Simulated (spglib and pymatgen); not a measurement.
Space group P-62m (No. 189); a = b = 10.1599 Å, c = 3.3318 Å, α = β = 90.00°, γ = 120.00°

```tsv
atom	site	symmetry	x	y	z
Ta	3f	m2m	0.0000	0.5431	0.0000
Ta	6k	m..	0.2020	0.4653	0.5000
Co	2c	-6..	0.3333	0.6667	0.0000
S	3g	m2m	0.2739	0.2739	0.5000
S	3f	m2m	0.0000	0.2950	0.0000
```

All Co atoms are moved by 0.15 Å along [111], the rest is kept.

### Question
Give the symmetry of the changed crystal and its independent sites.

### Answer
Monoclinic, point group m (order 2, from 12), Pearson symbol mS34. Geometry alone; nothing is said of energy. Sites in one of the equivalent settings:

Space group Cm (No. 8); a = 10.160 Å, b = 17.597 Å, c = 3.332 Å, α = β = γ = 90.00°

```
atom  site  symmetry       x       y       z
----  ----  --------  ------  ------  ------
Ta      4b         1  0.2715  0.2715  0.0000
Ta      2a         m  0.4569  0.0000  0.0000
Ta      4b         1  0.0307  0.2327  0.5000
Ta      4b         1  0.1357  0.3990  0.5000
Ta      4b         1  0.3337  0.1317  0.5000
Co      4b         1  0.0140  0.3333  0.0140
S       4b         1  0.3631  0.3631  0.5000
S       2a         m  0.7739  0.5000  0.5000
S       4b         1  0.1475  0.1475  0.0000
S       2a         m  0.7050  0.0000  0.0000
```

Coordinates from mp-1189705 of the Materials Project (computed, not measured). By spglib and pymatgen, symprec 0.01 Å.
